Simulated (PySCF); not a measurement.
Gas-phase reaction: H2Se + 4 CH → Se(CH3)2 + 2 C

Computed with PySCF and rigid-rotor harmonic-oscillator thermochemistry at 1 bar. † marks an energy on the PBE0/def2-TZVP geometry and frequencies; other levels use their own. Open shells (unrestricted): CH (multiplicity 2), C (multiplicity 3); the rest are closed-shell singlets. Spin-orbit splitting is ignored; it lowers the true energy and changes the entropy of CH, C. Se: all electrons, no relativistic terms. Warning, spin contamination: CH (PBE/def2-SVP, PBE/def2-TZVP†, PBE0/def2-QZVP†, PBE0/def2-TZVP).

PBE/def2-TZVP† gives ΔH°(298 K) = -1005 kJ.

Question: What do PBE0/def2-QZVP†, PBE/def2-SVP, PBE0/def2-TZVP give?

Answer: PBE0/def2-QZVP†: -1005 kJ; PBE/def2-SVP: -1028 kJ; PBE0/def2-TZVP: -1007 kJ. For scale, ΔH°(298 K) is -1005 kJ at this level, -979 kJ at ωB97M-V/def2-TZVP†, and runs from -1161 to -916 kJ over the 14 levels computed.
